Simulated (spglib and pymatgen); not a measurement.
Total pair distribution g(r) of the ideal crystal, all pairs weighted alike, broadened by a Gaussian of σ = 0.08 Å:

```
r (Å)  g(r)
-----  ----
1.3    0.00
1.4    0.01
1.5    0.21
1.6    1.45
1.7    2.35
1.8    1.89
1.9    2.61
2.0    1.78
2.1    1.14
2.2    0.49
2.3    0.60
2.4    0.83
2.5    0.56
2.6    0.28
2.7    0.50
2.8    1.25
2.9    1.52
3.0    0.91
3.1    1.25
3.2    1.27
3.3    1.02
3.4    0.51
3.5    0.43
3.6    0.70
3.7    0.34
3.8    0.54
3.9    1.29
4.0    1.62
4.1    0.92
4.2    0.20
4.3    0.48
4.4    1.44
4.5    1.85
4.6    1.26
4.7    0.65
4.8    0.67
4.9    0.71
5.0    0.76
5.1    1.27
5.2    2.24
5.3    1.73
5.4    1.28
5.5    1.65
5.6    0.96
5.7    0.67
5.8    0.81
5.9    0.74
6.0    0.58
```

Problem. Which structure gives this pair distribution?
A) Ba2H6Pt, Cmce (No. 64), a = 14.5929 Å, b = 6.0235 Å, c = 6.0225 Å, α = β = γ = 90.00°
B) Ba3H12Ir2, P-3m1 (No. 164), a = b = 5.5090 Å, c = 8.9015 Å, α = β = 90.00°, γ = 120.00°
C) BaReH9, P6₃/mmc (No. 194), a = b = 5.2252 Å, c = 9.6905 Å, α = β = 90.00°, γ = 120.00°
D) Mg3ReH7, P6₃/mmc (No. 194), a = b = 4.8244 Å, c = 10.5465 Å, α = β = 90.00°, γ = 120.00°

Solution. C, BaReH9, P6₃/mmc (No. 194), a = b = 5.2252 Å, c = 9.6905 Å, α = β = 90.00°, γ = 120.00°

Other candidates: Ba2H6Pt, DFT-relaxed, Materials Project mp-643253; Mg3ReH7, DFT-relaxed, Materials Project mp-643061; Ba3H12Ir2, DFT-relaxed, Materials Project mp-643047.

Structure: Materials Project mp-28911, relaxed with DFT. By spglib and pymatgen, symprec 0.01 Å.
